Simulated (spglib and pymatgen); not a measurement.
# LuNiBC: a form to analyse

LuNiBC: tetragonal, a = 3.4995 Å, b = 3.4995 Å, c = 7.5411 Å, α = 90.00°, β = 90.00°, γ = 90.00°.

### Question
Give the spacings of the planes (312) and (0 -1 3) and the angle between them.

### Answer
d(312) = 1.062 Å, d(0 -1 3) = 2.042 Å, angle between normals 87.0°; both lie in the zone [5 -9 -3].

### Question
Give the spacings of the planes (133) and (-1 1 0) and the angle between them.

### Answer
d(133) = 1.013 Å, d(-1 1 0) = 2.474 Å, angle between normals 65.8°; both lie in the zone [-3 -3 4].

### Question
Give the spacings of the planes (3 2 -1) and (1 -2 1) and the angle between them.

### Answer
d(3 2 -1) = 0.963 Å, d(1 -2 1) = 1.532 Å, angle between normals 98.4°; both lie in the zone [0 -1 -2].

The structure is the DFT-relaxed one (GGA, GGA+U or r2SCAN) of Materials Project entry mp-6188. By spglib and pymatgen, symprec 0.01 Å.
